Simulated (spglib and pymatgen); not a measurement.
CsCuS4: one structure

```yaml
crystal:
  lattice:
    - [5.23300, 0.00000, 0.00000]
    - [0.00000, 8.93368, 0.00000]
    - [0.00000, 0.00000, 13.75770]
  atoms:
    - { symbol: Cs, position: [0.32559, 0.57949, 0.16323] }
    - { symbol: Cs, position: [0.17441, 0.42051, 0.66323] }
    - { symbol: Cs, position: [0.82559, 0.92051, 0.83677] }
    - { symbol: Cs, position: [0.67441, 0.07949, 0.33677] }
    - { symbol: Cu, position: [0.46525, 0.64403, 0.43856] }
    - { symbol: Cu, position: [0.03475, 0.35597, 0.93856] }
    - { symbol: Cu, position: [0.96525, 0.85597, 0.56144] }
    - { symbol: Cu, position: [0.53475, 0.14403, 0.06144] }
    - { symbol: S, position: [0.06367, 0.93841, 0.07602] }
    - { symbol: S, position: [0.43633, 0.06159, 0.57602] }
    - { symbol: S, position: [0.56367, 0.56159, 0.92398] }
    - { symbol: S, position: [0.93633, 0.43841, 0.42398] }
    - { symbol: S, position: [0.11779, 0.79189, 0.40965] }
    - { symbol: S, position: [0.38221, 0.20811, 0.90965] }
    - { symbol: S, position: [0.61779, 0.70811, 0.59035] }
    - { symbol: S, position: [0.88221, 0.29189, 0.09035] }
    - { symbol: S, position: [0.34939, 0.85788, 0.64742] }
    - { symbol: S, position: [0.15061, 0.14212, 0.14742] }
    - { symbol: S, position: [0.84939, 0.64212, 0.35258] }
    - { symbol: S, position: [0.65061, 0.35788, 0.85258] }
    - { symbol: S, position: [0.18081, 0.59054, 0.90208] }
    - { symbol: S, position: [0.31919, 0.40946, 0.40208] }
    - { symbol: S, position: [0.68081, 0.90946, 0.09792] }
    - { symbol: S, position: [0.81919, 0.09054, 0.59792] }
```

Problem. Compute the reciprocal basis b1, b2, b3 (a_i·b_j = 2π δ_ij).

Solution. rows in 1/Å:
```
1.2007  0.0000  0.0000
0.0000  0.7033  0.0000
0.0000  0.0000  0.4567
```

Zone volume 0.3857 Å⁻³.

Problem. How many irreducible k-points remain of a Γ-centred 9×5×4 mesh, with time reversal?

Solution. 45 of 180.

Coordinates from mp-18003 of the Materials Project (computed, not measured). Analysis: spglib and pymatgen, 0.01 Å.
